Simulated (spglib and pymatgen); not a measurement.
**Lu5Ni19B6 in P6/mmm**

Space group P6/mmm (No. 191); a = 4.916 Å, b = 4.916 Å, c = 16.971 Å, α = 90.00°, β = 90.00°, γ = 120.00°

| atom | site | symmetry | x | y | z |
|---|---|---|---|---|---|
| Lu | 2e | 6mm | 0.0000 | 0.0000 | 0.2980 |
| Lu | 2e | 6mm | 0.0000 | 0.0000 | 0.0963 |
| Lu | 1b | 6/mmm | 0.0000 | 0.0000 | 0.5000 |
| Ni | 3f | mmm | 0.0000 | 0.5000 | 0.0000 |
| Ni | 4h | 3m. | 0.3333 | 0.6667 | 0.2954 |
| Ni | 6i | 2mm | 0.5000 | 0.5000 | 0.1768 |
| Ni | 6i | 2mm | 0.5000 | 0.5000 | 0.4147 |
| B | 4h | 3m. | 0.3333 | 0.6667 | 0.0907 |
| B | 2d | -6m2 | 0.3333 | 0.6667 | 0.5000 |

Generate every atomic position in the conventional cell.

30 atoms, in fractional coordinates:

```tsv
atom	x	y	z
Lu	0.0000	0.0000	0.2980
Lu	0.0000	0.0000	0.7020
Lu	0.0000	0.0000	0.0963
Lu	0.0000	0.0000	0.9037
Lu	0.0000	0.0000	0.5000
Ni	0.0000	0.5000	0.0000
Ni	0.5000	0.0000	0.0000
Ni	0.5000	0.5000	0.0000
Ni	0.3333	0.6667	0.2954
Ni	0.3333	0.6667	0.7046
Ni	0.6667	0.3333	0.2954
Ni	0.6667	0.3333	0.7046
Ni	0.0000	0.5000	0.1768
Ni	0.0000	0.5000	0.8232
Ni	0.5000	0.0000	0.1768
Ni	0.5000	0.0000	0.8232
Ni	0.5000	0.5000	0.1768
Ni	0.5000	0.5000	0.8232
Ni	0.0000	0.5000	0.4147
Ni	0.0000	0.5000	0.5853
Ni	0.5000	0.0000	0.4147
Ni	0.5000	0.0000	0.5853
Ni	0.5000	0.5000	0.4147
Ni	0.5000	0.5000	0.5853
B	0.3333	0.6667	0.0907
B	0.3333	0.6667	0.9093
B	0.6667	0.3333	0.0907
B	0.6667	0.3333	0.9093
B	0.3333	0.6667	0.5000
B	0.6667	0.3333	0.5000
```

The structure is the DFT-relaxed one (GGA, GGA+U or r2SCAN) of Materials Project entry mp-8531. (spglib and pymatgen; tolerance 0.01 Å.)
